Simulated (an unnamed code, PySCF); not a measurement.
This singlet lies 1.49 eV below the relaxed triplet at the level B3LYP-D3(BJ)/def2-TZVP (PySCF).

Level of theory: B3LYP-D3(BJ)/def2-TZVP run with the unnamed code. No frequencies were computed at this level.

Input for the unnamed code:
```yaml
crystal:
  periodic: [false, false, false]
  atoms:
    - { symbol: C, position_ang: [-1.047196, 0.010577, 0.015669] }
    - { symbol: Ge, position_ang: [0.369144, -0.624749, -1.282124] }
    - { symbol: C, position_ang: [1.843664, -0.050356, -0.080355] }
    - { symbol: N, position_ang: [2.767226, 0.258976, 0.533729] }
    - { symbol: H, position_ang: [-0.93696, 1.079418, 0.2029] }
    - { symbol: H, position_ang: [-2.053911, -0.17065, -0.361746] }
    - { symbol: H, position_ang: [-0.941966, -0.503216, 0.971927] }
basis:
  gaussian: { orbitals: def2-tzvp }
hamiltonian:
  xc: b3lyp
  dispersion: d3bj
relax:
  max_steps: 150
```

Output:

```
Functional definition: B3LYP
1036 factors; their error is unknown
mean field evaluation 1: about -60120.0202 eV, gradient 7.5e1 eV
mean field evaluation 2: about -60042.5168 eV, gradient 1.5e2 eV
mean field evaluation 4: about -60131.5330 eV, gradient 1.6e1 eV
mean field evaluation 8: about -60132.4628 eV, gradient 1.8e-1 eV
mean field evaluation 16: about -60132.6808 eV, gradient 2.5e-3 eV
mean field -60132.68076827 eV, -2209.8352588389 hartree, gradient 3.9e-5 eV, S^2 0.000000; 0 other end points of the search recorded, 0 dependent functions left out
reference -60132.68099994 eV, -2209.8352673526 hartree; 27, 27 occupied and 132, 132 virtual orbitals, 1036 factors
relax step   1: F+E_penalty+E_count = -60132.95007467 eV  Δ(F+E_penalty+E_count) = +0.000e0 eV  max|allowed force component| = 5.189e-1 eV/Å  Δτ_max = 0.0000 Å  (30 SCF iters, accepted)
these checks for a lower state are left out or cut short: starts, cluster_reference, orbital_swaps, neighbouring_geometries, increment
1036 factors; their error is unknown
mean field -60132.69158498 eV, -2209.8356563456 hartree, gradient 8.7e-6 eV, S^2 0.000000; 0 other end points of the search recorded, 0 dependent functions left out
reference -60132.69181721 eV, -2209.8356648799 hartree; 27, 27 occupied and 132, 132 virtual orbitals, 1036 factors
relax step   2: F+E_penalty+E_count = -60132.95991986 eV  Δ(F+E_penalty+E_count) = -9.845e-3 eV  max|allowed force component| = 1.242e-1 eV/Å  Δτ_max = 0.0351 Å  (33 SCF iters, accepted)
these checks for a lower state are left out or cut short: starts, cluster_reference, orbital_swaps, neighbouring_geometries, increment
1036 factors; their error is unknown
mean field evaluation 32: about -60132.6920 eV, gradient 8.6e-6 eV
mean field -60132.69204311 eV, -2209.8356731817 hartree, gradient 8.6e-6 eV, S^2 0.000000; 0 other end points of the search recorded, 0 dependent functions left out
reference -60132.69227500 eV, -2209.8356817034 hartree; 27, 27 occupied and 132, 132 virtual orbitals, 1036 factors
relax step   3: F+E_penalty+E_count = -60132.96107749 eV  Δ(F+E_penalty+E_count) = -1.158e-3 eV  max|allowed force component| = 6.330e-2 eV/Å  Δτ_max = 0.0127 Å  (34 SCF iters, accepted)
these checks for a lower state are left out or cut short: starts, cluster_reference, orbital_swaps, neighbouring_geometries, increment
1036 factors; their error is unknown
mean field -60132.69230576 eV, -2209.8356828337 hartree, gradient 8.6e-6 eV, S^2 0.000000; 0 other end points of the search recorded, 0 dependent functions left out
reference -60132.69253765 eV, -2209.8356913556 hartree; 27, 27 occupied and 132, 132 virtual orbitals, 1036 factors
relax step   4: F+E_penalty+E_count = -60132.96121290 eV  Δ(F+E_penalty+E_count) = -1.354e-4 eV  max|allowed force component| = 1.840e-2 eV/Å  Δτ_max = 0.0035 Å  (35 SCF iters, accepted)
these checks for a lower state are left out or cut short: starts, cluster_reference, orbital_swaps, neighbouring_geometries, increment
1036 factors; their error is unknown
mean field -60132.69232963 eV, -2209.8356837110 hartree, gradient 8.6e-6 eV, S^2 0.000000; 0 other end points of the search recorded, 0 dependent functions left out
reference -60132.69256150 eV, -2209.8356922323 hartree; 27, 27 occupied and 132, 132 virtual orbitals, 1036 factors
relax step   5: F+E_penalty+E_count = -60132.96122988 eV  Δ(F+E_penalty+E_count) = -1.698e-5 eV  max|allowed force component| = 6.137e-3 eV/Å  Δτ_max = 0.0009 Å  (35 SCF iters, accepted)
1036 factors; their error is unknown
mean field evaluation 64: about -60132.4770 eV, gradient 3.9e-2 eV
mean field -60132.69232963 eV, -2209.8356837110 hartree, gradient 8.6e-6 eV, S^2 0.000000; 1 other end points of the search recorded, 0 dependent functions left out
reference -60132.69256150 eV, -2209.8356922323 hartree; 27, 27 occupied and 132, 132 virtual orbitals, 1036 factors
Total energy: -60132.96146175 eV, -2209.8455741342 hartree
Atom 0 at    -1.059356     0.008621     0.012866 Å, force     0.000333    -0.001618    -0.002613 eV/Å
Atom 1 at     0.348083    -0.613942    -1.260312 Å, force     0.000031    -0.001667     0.001788 eV/Å
Atom 2 at     1.852001    -0.045829    -0.077177 Å, force    -0.002767     0.004009    -0.006137 eV/Å
Atom 3 at     2.790213     0.254326     0.529421 Å, force     0.001672    -0.002289     0.004129 eV/Å
Atom 4 at    -0.934751     1.078177     0.203251 Å, force     0.000420     0.001473     0.001562 eV/Å
Atom 5 at    -2.056939    -0.179992    -0.380643 Å, force    -0.000095    -0.000083    -0.000614 eV/Å
Atom 6 at    -0.939250    -0.501360     0.972593 Å, force     0.000406     0.000176     0.001884 eV/Å
Dipole moment:    -0.776139    -0.160642    -0.330920 e Å
```

Cost: around 30 core-seconds (rough).
